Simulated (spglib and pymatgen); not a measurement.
**Cs₂LiPrCl₆: a form to analyse**

```
Cs2LiPrCl6
1.0
    0.00000     5.40881     5.40881
    5.40881     0.00000     5.40881
    5.40881     5.40881     0.00000
Cs Li Pr Cl
2 1 1 6
Cartesian
  8.11321   8.11321   8.11321
  2.70440   2.70440   2.70440
  5.40881   5.40881   5.40881
  0.00000   0.00000   0.00000
  2.75990   5.40881   5.40881
  8.05771   5.40881   5.40881
  5.40881   2.75990   5.40881
  5.40881   8.05771   5.40881
  5.40881   5.40881   2.75990
  5.40881   5.40881   8.05771
```

### Question
Give the reciprocal lattice vectors (with 2π) and the volume of the Brillouin zone.

### Answer
rows in 1/Å:
```
-0.5808   0.5808   0.5808
 0.5808  -0.5808   0.5808
 0.5808   0.5808  -0.5808
```

Zone volume 0.7838 Å⁻³.

### Question
How many irreducible k-points remain of a Γ-centred 4×4×4 mesh, with time reversal?

### Answer
8 of 64.

Coordinates from mp-1111836 of the Materials Project (computed, not measured). Analysis: spglib and pymatgen, 0.01 Å.
